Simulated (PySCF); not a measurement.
Gas-phase reaction: 5 GeH2 + 2 HBr → GeBr2 + 4 GeH3

Method: PySCF energies plus ideal-gas RRHO corrections (1 bar). † marks an energy on the PBE0/def2-TZVP geometry and frequencies; other levels use their own. CCSD(T) freezes the core. 6-31G* has spherical d functions here. Open shells (unrestricted): GeH3 (multiplicity 2); the rest are closed-shell singlets. B3LYP is the form with VWN-RPA correlation. Br, Ge: all electrons, no relativistic terms. GeH2, GeH3: computed as isolated molecules; such fragments, hydroxides, amides, oligomers or adducts are transient or little studied in the gas. CCSD(T) isn't extrapolated to the basis-set limit; its ΔH°(298 K) is -371.6 kJ in def2-SVP and -388.5 kJ in def2-TZVPP. The harmonic model lacks anharmonicity and excited electronic states, which grow with temperature; levels with a mode under 35 cm⁻¹ are left out. Soft modes under 120 cm⁻¹ make the harmonic entropy rough for GeBr2.

| level | ΔE electronic, kJ | ΔH°(298 K), kJ | ΔS°(298 K), J/K | ΔG°(1600 K), kJ |
|---|---|---|---|---|
| B3LYP/def2-TZVP† | -374 | -345 | -261 | 65 |
| CCSD(T)/def2-SVP† | -400 | -372 | -261 | 39 |
| CCSD(T)/def2-TZVPP† | -417 | -388 | -261 | 22 |
| HF/6-31G* | -480 | -451 | -264 | -33 |
| HF/def2-TZVP† | -485 | -457 | -261 | -47 |
| PBE/def2-SVP | -436 | -408 | -260 | -1 |
| ωB97X-V/def2-TZVP† | -413 | -384 | -261 | 26 |
ΔH° is lowest at HF/def2-TZVP† and highest at B3LYP/def2-TZVP†. No reference value is set beside these.
